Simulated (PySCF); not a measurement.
Gas-phase reaction: 4 GeH3 + 3 GeHCl3 → 5 GeH3Cl + 2 GeCl2

Computed with PySCF and rigid-rotor harmonic-oscillator thermochemistry at 1 bar. † marks an energy on the PBE0/def2-TZVP geometry and frequencies; other levels use their own. CCSD(T) freezes the core. 6-31G* has spherical d functions here. Open shells (unrestricted): GeH3 (multiplicity 2); the rest are closed-shell singlets. Ge: all electrons, no relativistic terms. GeH3: computed as isolated molecules; such fragments, hydroxides, amides, oligomers or adducts are transient or little studied in the gas. CCSD(T) isn't extrapolated to the basis-set limit; its ΔH°(298 K) is -379.7 kJ in def2-SVP and -412.0 kJ in def2-TZVPP. The harmonic model lacks anharmonicity and excited electronic states, which grow with temperature; levels with a mode under 35 cm⁻¹ are left out.

ΔH° and ΔS° at 298 K: CCSD(T)/def2-TZVPP† -412 kJ, 3 J/K; HF/6-31G* -329 kJ, 8 J/K; PBE/def2-TZVP† -455 kJ, 3 J/K.

Q: With the heat capacities included, give log10 K (1 bar) at 500, 1000, 1200, 1800, 2500 K from CCSD(T)/def2-TZVPP†, HF/6-31G*, PBE/def2-TZVP†.

A: 
```csv
T (K),CCSD(T)/def2-TZVPP†,HF/6-31G*,PBE/def2-TZVP†
500,43.0,34.7,47.5
1000,21.2,17.1,23.4
1200,17.5,14.1,19.3
1800,11.4,9.2,12.6
2500,7.9,6.4,8.8
```
